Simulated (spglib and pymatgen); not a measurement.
# CdSn$_{2}$H$_{12}$(OF)$_{6}$ in P-1

```cif
data_H12CdF6O6Sn2
_chemical_formula_sum 'Cd1 Sn2 H12 O6 F6'
_space_group_name_H-M_alt 'P-1'
_space_group_IT_number 2
_space_group_name_Hall '-P 1'
_cell_length_a 6.71054
_cell_length_b 7.03810
_cell_length_c 7.06425
_cell_angle_alpha 78.007
_cell_angle_beta 79.177
_cell_angle_gamma 70.344
loop_
_atom_site_label
_atom_site_type_symbol
_atom_site_symmetry_multiplicity
_atom_site_Wyckoff_symbol
_atom_site_fract_x
_atom_site_fract_y
_atom_site_fract_z
_atom_site_occupancy
Cd1 Cd 1 a 0.00000 0.00000 0.00000 1
Sn1 Sn 2 i 0.34470 0.33450 0.37800 1
H1 H 2 i 0.36320 0.10170 0.80350 1
H2 H 2 i 0.27030 0.89940 0.29690 1
H3 H 2 i 0.09420 0.78520 0.38180 1
H4 H 2 i 0.26190 0.26850 0.94650 1
H5 H 2 i 0.86870 0.29150 0.26760 1
H6 H 2 i 0.73650 0.38500 0.08480 1
O1 O 2 i 0.18840 0.81960 0.26270 1
O2 O 2 i 0.22650 0.19150 0.86120 1
O3 O 2 i 0.77730 0.26230 0.18770 1
F1 F 2 i 0.42340 0.02670 0.32240 1
F2 F 2 i 0.02350 0.31410 0.41400 1
F3 F 2 i 0.31580 0.40910 0.07560 1
```

Task: Do the factor-group analysis of the Γ-point phonons.

Result: Point group -1, 27 atoms in the primitive cell, 81 modes. Γ = 39Ag + 42Au. Acoustic: 3Au. IR active: 39Au. Raman active: 39Ag. Silent: none. (Labels as in phonopy's character tables, standard setting.)

Coordinates from mp-1183864 of the Materials Project (computed, not measured). Analysis: spglib and pymatgen, 0.01 Å.
